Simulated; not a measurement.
# SiRu in P6/mmm

Space group P6/mmm (No. 191); a = 5.347 Å, b = 5.347 Å, c = 3.807 Å, α = 90.00°, β = 90.00°, γ = 120.00°

```tsv
atom	site	symmetry	x	y	z
Ru	3f	mmm	0.0000	0.5000	0.0000
Si	1a	6/mmm	0.0000	0.0000	0.0000
Si	2d	-6m2	0.3333	0.6667	0.5000
```

In a 2×2×2 supercell of the conventional cell, repeated periodically, the Si atom at (0.0000, 0.0000, 0.0000) of the first cell is replaced by Sc; no atom relaxes.

Which space group has the crystal after this change?

Hexagonal, point group 6/mmm (order 24, from 24), Pearson symbol hP48. (No energy is implied.) Sites in one of the equivalent settings:

Space group P6/mmm (No. 191); a = b = 10.6944 Å, c = 7.6133 Å, α = β = 90.00°, γ = 120.00°

```tsv
atom	site	symmetry	x	y	z
Ru	6j	m2m	0.0000	0.2500	0.0000
Ru	6k	m2m	0.2500	0.2500	0.5000
Ru	6l	mm2	0.2500	0.5000	0.0000
Ru	6m	mm2	0.2500	0.5000	0.5000
Sc	1a	6/mmm	0.0000	0.0000	0.0000
Si	1b	6/mmm	0.0000	0.0000	0.5000
Si	3f	mmm	0.0000	0.5000	0.0000
Si	3g	mmm	0.5000	0.5000	0.5000
Si	12o	.m.	0.1667	0.3333	0.2500
Si	4h	3m.	0.3333	0.6667	0.2500
```

Relaxed structure: PBE, not spin-polarised, no dispersion term. This is a model phase: the elements were set into a structure type, and it need not exist. Worked out with spglib and pymatgen to 0.01 Å.
